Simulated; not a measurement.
DFT, r2SCAN, plane waves, the program's default PAW files: Rb(PRh)2, supercell, atoms displaced (from the phase in space group 139, mp-1207113) (P8Rb4Rh8), 20 atoms. Basis and mesh were picked for this test and aren't claimed converged.

```json
{
 "cell": "14.86, 14.86, 7.43 Å; 149.5, 149.5, 43.7°",
 "distance_to_the_nearest_atom": "2.25 to 3.49 Å",
 "task": "single point",
 "k mesh": "2×2×6",
 "hamiltonian.xc": "r2scan",
 "kind_of_files": "paw",
 "scf.occupations.method": "fermi_dirac",
 "scf.occupations.width": "0.05 eV",
 "scf.initial_density.chi_scale": "0.1",
 "output.forces": "true",
 "binding of workers (--pin)": "off",
 "k-point pools (--kpoint-pools)": "1",
 "memory maximum (--max-ram)": "8GiB",
 "accuracy": "medium (default)",
 "basis.precision": "auto (default)",
 "basis.xc_grid": "4 (default)",
 "scf.eigensolver.kind": "auto (default)",
 "scf.convergence.dr2_threshold": "4.21869e-07 (default)",
 "scf.lower_state_search": "light (default)",
 "k-points after symmetry": "16",
 "bands_at_the_start": "126",
 "electrons": "212",
 "plane waves at Γ": "10719",
 "cutoff (eV)": "500",
 "FFT grid": "60×60×60",
 "symmetry_operations": "1"
}
```

Settings of this run: scf.mixing.algorithm = anderson, scf.mixing.preconditioner = auto, scf.mixing.ndim = 1; 4 threads.

```
iteration  dr2 (eV)    Hψ
---------  --------  ----
1            1.73e2  9587
2            7.70e0  5514
3            4.68e0  2571
4            2.77e0  2096
5            1.78e0  2370
6            1.15e0  2336
7           7.78e-1  2705
8           5.29e-1  2286
9           3.64e-1  2198
10          2.52e-1  2171
11          1.75e-1  2217
12          1.22e-1  2000
13          8.49e-2  2064
14          5.95e-2  2077
…                 …     …
25          1.28e-3  2017
26          9.09e-4  1960
27          6.44e-4  1970
28          4.56e-4  1981
29          3.23e-4  2053
30          2.28e-4  2019
31          1.62e-4  2065
32          1.15e-4  2022
…                 …     …
42          3.69e-6  2049
43          2.62e-6  2006
44          1.85e-6  2020
45          1.32e-6  1975
46          9.34e-7  2012
47          6.62e-7  2043
48          4.70e-7  1993
49          3.32e-7  5208
```

It converged after 49 SCF iterations.

### Question
The cycle is slow. Which setting should be changed?

### Answer
One answer among several that fit: scf.mixing.ndim = not set (15 SCF iterations), all else kept. With more settings changed, the fewest of all runs of this system: scf.mixing.algorithm = auto (default), scf.mixing.preconditioner = ldos, scf.mixing.ndim = not set (10). In that run the program took: scf.eigensolver.kind band_cg, --slots 4. The change moves the result by: energy under 0.001 meV/atom, forces (largest component) 0.19 meV/Å. Counts are of single runs.

Keys are those of the program.
